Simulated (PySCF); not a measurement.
Gas-phase reaction: 2 HPO2 ⇌ P2 + 3 O + H2O

Computed with PySCF (xtb for GFN2) and rigid-rotor harmonic-oscillator thermochemistry at 1 bar. † marks an energy on the PBE0/def2-TZVP geometry and frequencies; other levels use their own. MP2 freezes the core. Open shells (unrestricted): O (multiplicity 3, electronic degeneracy 9); the rest are closed-shell singlets. GFN2 has no spin-polarisation term. Spin-orbit splitting is ignored; it lowers the true energy and changes the entropy of O. B3LYP is the form with VWN-RPA correlation. HPO2: computed as isolated molecules; such fragments, hydroxides, amides, oligomers or adducts are transient or little studied in the gas. MP2 isn't extrapolated to the basis-set limit; its ΔH°(298 K) is 1415.7 kJ in def2-SVP and 1617.1 kJ in def2-TZVPP. The harmonic model lacks anharmonicity and excited electronic states, which grow with temperature; levels with a mode under 35 cm⁻¹ are left out. Internal rotation in HPO2 is treated as a harmonic vibration of one conformer, which makes the entropy rough.

```
level               ΔE electronic, kJ  ΔH°(298 K), kJ  ΔS°(298 K), J/K  ΔG°(2000 K), kJ
------------------  -----------------  --------------  ---------------  ---------------
B3LYP/def2-TZVP†                 1571            1553              369              797
BLYP/def2-TZVP†                  1624            1606              369              850
GFN2-xTB                         2755            2738              368             1987
HF/def2-TZVP†                     935             917              369              161
M06-2X/def2-TZVP†                1598            1580              369              824
MP2/def2-SVP†                    1434            1416              369              660
PBE0/def2-QZVP†                  1571            1553              369              797
LDA/def2-TZVP†                   1981            1963              369             1207
ωB97X-V/def2-TZVP†               1612            1594              369              838
```
ΔH° is lowest at HF/def2-TZVP† and highest at GFN2-xTB. No reference value is set beside these.
